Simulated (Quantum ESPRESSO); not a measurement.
Worked example: self-consistent single point of YbBPd3 (Pm-3m, 5 atoms in the cell) in Quantum ESPRESSO.

Computed with PBEsol, SSSP 1.1.2 efficiency (PBE) pseudopotentials (plane waves; Quantum ESPRESSO 7.5).

```
CELL_PARAMETERS angstrom
      4.26611     0.00000     0.00000
      0.00000     4.26611     0.00000
      0.00000     0.00000     4.26611
ATOMIC_POSITIONS crystal
  Yb 0.00000 0.00000 0.00000
  B  0.50000 0.50000 0.50000
  Pd 0.50000 0.00000 0.50000
  Pd 0.00000 0.50000 0.50000
  Pd 0.50000 0.50000 0.00000
```

Reference input (self-consistent single point, DFT, PBEsol, plane waves, SSSP 1.1.2 efficiency (PBE) pseudopotentials): ecutwfc = 60 Ry; ecutrho = 480 Ry; occupations = smearing; smearing = cold; degauss = 0.0099958 Ry; input_dft = pbesol; potentials = {Yb: Yb.GGA-PBE-paw-v1.0.UPF, B: b_pbe_v1.4.uspp.F.UPF, Pd: Pd_ONCV_PBE-1.0.oncvpsp.upf}; K_POINTS = automatic 5 5 5 0 0 0; conv_thr = 1e-11 Ry. This run's input differs from it in these lines:

```diff
@@ -15,4 +15,4 @@
   occupations = 'smearing'
-  smearing = 'cold'
-  degauss = 0.0099958
+  smearing = 'gauss'
+  degauss = 0.0036749
   input_dft = 'pbesol'
```

Log, with long lists cut:

```
     Self-consistent Calculation

     iteration #  1     ecut=    60.00 Ry     beta= 0.70

     Threshold (ethr) on eigenvalues was too large:
     Diagonalizing with lowered threshold

     total energy              =   -1767.62996744 Ry
     estimated scf accuracy    <       0.31148480 Ry

     iteration #  2     ecut=    60.00 Ry     beta= 0.70

     total energy              =   -1765.02847818 Ry
     estimated scf accuracy    <     103.44876148 Ry

     iteration #  3     ecut=    60.00 Ry     beta= 0.70

     total energy              =   -1767.92590864 Ry
     estimated scf accuracy    <       0.19110836 Ry

   [... 20 blocks of this kind left out ...]

     iteration # 24     ecut=    60.00 Ry     beta= 0.70

     total energy              =   -1767.98399356 Ry
     estimated scf accuracy    <       0.00000001 Ry

     iteration # 25     ecut=    60.00 Ry     beta= 0.70
     End of self-consistent calculation

     the Fermi energy is    18.1138 ev

!    total energy              =   -1767.98399357 Ry
     estimated scf accuracy    <          9.7E-13 Ry
     smearing contrib. (-TS)   =      -0.00046953 Ry
     internal energy E=F+TS    =   -1767.98352404 Ry

     convergence has been achieved in  25 iterations

     Forces acting on atoms (cartesian axes, Ry/au):

     atom    1 type  1   force =     0.00000000    0.00000000    0.00000000
   [... zero for the other atoms too ...]

     Total force =     0.000000     Total SCF correction =     0.000000

          total   stress  (Ry/bohr**3)                   (kbar)     P=      -28.38
  -0.00019294   0.00000000   0.00000000          -28.38        0.00        0.00
   0.00000000  -0.00019294   0.00000000            0.00      -28.38        0.00
   0.00000000   0.00000000  -0.00019294            0.00        0.00      -28.38

   JOB DONE.
```

The run converged in 25 iterations. Against the reference run the free energy drops by 24.9 meV/atom and the pressure goes from -3.01 to -2.84 GPa.

The starting cell comes from a database of computed structures (which also holds hypothetical and non-ambient phases and stackings), without a prior relaxation at this level. Its lattice was rescaled by a random factor within 2.5 % of one. Spin polarisation is off.

Cost on one core of a shared machine: roughly 3 min.
